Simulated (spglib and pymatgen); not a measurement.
Space group P-6 (No. 174); a = b = 9.977 Å, c = 3.890 Å, α = β = 90.00°, γ = 120.00°

```json
[
 {"atom": "Eu", "site": "1e", "symmetry": "-6..", "x": "0.6667", "y": "0.3333", "z": "0.0000"},
 {"atom": "Eu", "site": "3j", "symmetry": "m..", "x": "0.0775", "y": "0.4453", "z": "0.0000"},
 {"atom": "Eu", "site": "3k", "symmetry": "m..", "x": "0.2637", "y": "0.2181", "z": "0.5000"},
 {"atom": "Cl", "site": "1a", "symmetry": "-6..", "x": "0.0000", "y": "0.0000", "z": "0.0000"},
 {"atom": "Cl", "site": "1d", "symmetry": "-6..", "x": "0.3333", "y": "0.6667", "z": "0.5000"},
 {"atom": "F", "site": "3j", "symmetry": "m..", "x": "0.3902", "y": "0.1758", "z": "0.0000"},
 {"atom": "F", "site": "3j", "symmetry": "m..", "x": "0.2985", "y": "0.3951", "z": "0.0000"},
 {"atom": "F", "site": "3k", "symmetry": "m..", "x": "0.0545", "y": "0.2853", "z": "0.5000"},
 {"atom": "F", "site": "3k", "symmetry": "m..", "x": "0.5713", "y": "0.1177", "z": "0.5000"}
]
```

Question: List all atoms of the conventional cell.

Answer: 21 atoms, in fractional coordinates:

```csv
atom,x,y,z
Eu,0.6667,0.3333,0.0000
Eu,0.0775,0.4453,0.0000
Eu,0.3678,0.9225,0.0000
Eu,0.5547,0.6322,0.0000
Eu,0.2637,0.2181,0.5000
Eu,0.7819,0.0456,0.5000
Eu,0.9544,0.7363,0.5000
Cl,0.0000,0.0000,0.0000
Cl,0.3333,0.6667,0.5000
F,0.3902,0.1758,0.0000
F,0.7856,0.6098,0.0000
F,0.8242,0.2144,0.0000
F,0.0966,0.7015,0.0000
F,0.2985,0.3951,0.0000
F,0.6049,0.9034,0.0000
F,0.0545,0.2853,0.5000
F,0.2308,0.9455,0.5000
F,0.7147,0.7692,0.5000
F,0.5464,0.4287,0.5000
F,0.5713,0.1177,0.5000
F,0.8823,0.4536,0.5000
```

The structure is the DFT-relaxed one (GGA, GGA+U or r2SCAN) of Materials Project entry mp-1190780. Worked out with spglib and pymatgen to 0.01 Å.
